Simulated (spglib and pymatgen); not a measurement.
The cell below is in an arbitrary setting: basis, origin, orientation and order of atoms are not standard.

```
SmAs2Au
1.0
   20.60197     4.09064     4.10786
  -20.60197     0.00000     0.00000
    0.00000     0.00000     4.10786
As Au Sm
8 4 4
Direct
  0.22433   0.65998   0.18604
  0.72433   0.00557   0.66340
  0.22433   0.15998   0.23160
  0.72433   0.34800   0.18604
  0.72433   0.50557   0.75424
  0.22433   0.00241   0.66340
  0.22433   0.50241   0.75424
  0.72433   0.84800   0.23160
  0.22433   0.25426   0.73540
  0.72433   0.25372   0.68224
  0.22433   0.75426   0.68224
  0.72433   0.75372   0.73540
  0.22433   0.38653   0.23108
  0.72433   0.62145   0.23108
  0.72433   0.12145   0.18656
  0.22433   0.88653   0.18656
```

Determine the space group and list the independent atoms.

Orthorhombic, point group mmm, Pearson symbol oP16; the primitive cell holds 16 atoms. Sites, in one of the equivalent choices of origin:

Space group Pnma (No. 62); a = 20.602 Å, b = 4.091 Å, c = 4.108 Å, α = 90.00°, β = 90.00°, γ = 90.00°

| atom | site | symmetry | x | y | z |
|---|---|---|---|---|---|
| Sm | 4c | .m. | 0.3825 | 0.2500 | 0.2723 |
| As | 4c | .m. | 0.0016 | 0.7500 | 0.2954 |
| As | 4c | .m. | 0.1560 | 0.2500 | 0.2728 |
| Au | 4c | .m. | 0.2497 | 0.7500 | 0.2766 |

Structure: Materials Project mp-978809, relaxed with DFT. Analysis: spglib and pymatgen, 0.01 Å.
